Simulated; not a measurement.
Defect migration in SnPt3 (Pm-3m): Pt vacancy, neutral cell. Method: PBE, PAW (plane waves to 420 eV).

32-site cell at the relaxed PBE lattice, a 2×2×2 k-point mesh shifted by half a step, smearing 0.10 eV, spin-restricted, no finite-size correction. Static, classical nuclei. Spin-orbit coupling is left out. Forms of the defect that were not tried may lie lower.

Image 4 of the converged band (a nearby Pt atom hops onto the vacant site), 0.91 eV above the start, with the true forces in eV/Å:

```xyz
31
Lattice="8.122 0.000 0.000 0.000 8.122 0.000 0.000 0.000 8.122" Properties=species:S:1:pos:R:3:forces:R:3 pbc="T T T"
Sn     0.091     0.105     0.002    0.0005   -0.0374   -0.0192
Sn    -0.025    -0.034     4.032    0.0260    0.0077   -0.0117
Sn     0.089     3.952     0.001    0.0002    0.0367   -0.0214
Sn    -0.025     4.091     4.033    0.0266   -0.0068   -0.0126
Sn     4.125    -0.104     0.005    0.0612    0.0714   -0.1178
Sn     4.064     0.115     4.154    0.0115   -0.0146   -0.0193
Sn     4.125     4.160     0.005    0.0602   -0.0725   -0.1193
Sn     4.063     3.941     4.155    0.0123    0.0125   -0.0193
Pt     2.026     2.031     4.054   -0.0195   -0.0024   -0.0805
Pt     2.014     6.091    -0.014    0.0338   -0.0010   -0.0328
Pt     2.034     6.087     3.987    0.0244    0.0004   -0.0248
Pt     6.050     2.029    -0.030    0.0566   -0.0001    0.0077
Pt     6.054     2.027     4.080    0.0132    0.0008    0.0029
Pt     6.150     6.088    -0.003    0.0228    0.0011   -0.0099
Pt     6.048     6.090     4.056    0.0024    0.0003   -0.0127
Pt     0.007     2.028     2.008   -0.0002    0.0000    0.0047
Pt     0.025     2.026     6.105    0.0217    0.0024    0.0025
Pt    -0.004     6.088     1.996    0.0238   -0.0006    0.0065
Pt    -0.049     6.091     6.090    0.0654   -0.0011   -0.0361
Pt     4.041     2.028     1.985    0.0707    0.0000    0.0379
Pt     2.726     2.027     7.496   -0.8549    0.0006    0.8442
Pt     4.056     6.090     2.071    0.0143   -0.0004   -0.0573
Pt     4.054     6.088     6.076    0.0159   -0.0001    0.0083
Pt     2.040     0.035     2.002    0.0288    0.0042   -0.0903
Pt     1.972    -0.083     5.984    0.0901    0.0596   -0.0467
Pt     2.041     4.021     1.997    0.0308   -0.0048   -0.0867
Pt     1.968     4.139     5.988    0.0931   -0.0583   -0.0511
Pt     6.086     0.017     2.028    0.0082   -0.0097   -0.0097
Pt     6.091     0.026     6.099    0.0266   -0.0154   -0.0140
Pt     6.085     4.039     2.030    0.0081    0.0107   -0.0103
Pt     6.093     4.030     6.097    0.0255    0.0169   -0.0114
```
